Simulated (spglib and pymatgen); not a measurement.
```cif
data_As4Dy4Pd4
_chemical_formula_sum 'Dy4 As4 Pd4'
_space_group_name_H-M_alt 'Pnma'
_space_group_IT_number 62
_space_group_name_Hall '-P 2ac 2n'
_cell_length_a 7.05921
_cell_length_b 4.11570
_cell_length_c 7.90277
_cell_angle_alpha 90.000
_cell_angle_beta 90.000
_cell_angle_gamma 90.000
loop_
_atom_site_label
_atom_site_type_symbol
_atom_site_symmetry_multiplicity
_atom_site_Wyckoff_symbol
_atom_site_fract_x
_atom_site_fract_y
_atom_site_fract_z
_atom_site_occupancy
Dy1 Dy 4 c 0.03108 0.25000 0.19303 1
As1 As 4 c 0.24708 0.25000 0.88052 1
Pd1 Pd 4 c 0.14375 0.25000 0.56316 1
```

Q: Do the factor-group analysis of the Γ-point phonons.

A: Point group mmm, 12 atoms in the primitive cell, 36 modes. Γ = 6Ag + 3B1g + 6B2g + 3B3g + 3Au + 6B1u + 3B2u + 6B3u. Acoustic: B1u + B2u + B3u. IR active: 5B1u + 2B2u + 5B3u. Raman active: 6Ag + 3B1g + 6B2g + 3B3g. Silent: 3Au. (Labels as in phonopy's character tables, standard setting.)

Q: State what symmetry allows for the dielectric, piezoelectric and elastic tensors.

A: 
| Quantity | Value |
|---|---|
| Point group | mmm |
| Centre of inversion | yes |
| Chiral (Sohncke) group | no |
| Spontaneous polarisation | forbidden |
| Dielectric tensor | 3 independent; non-zero ε11, ε22, ε33 |
| Piezoelectric tensor | all zero |
| Elastic tensor | 9 independent; non-zero C11, C12, C13, C22, C23, C33, C44, C55, C66 |

(Cartesian frame: a along x, b in the xy plane; Voigt indices.)

Coordinates from mp-1102068 of the Materials Project (computed, not measured). Worked out with spglib and pymatgen to 0.01 Å.
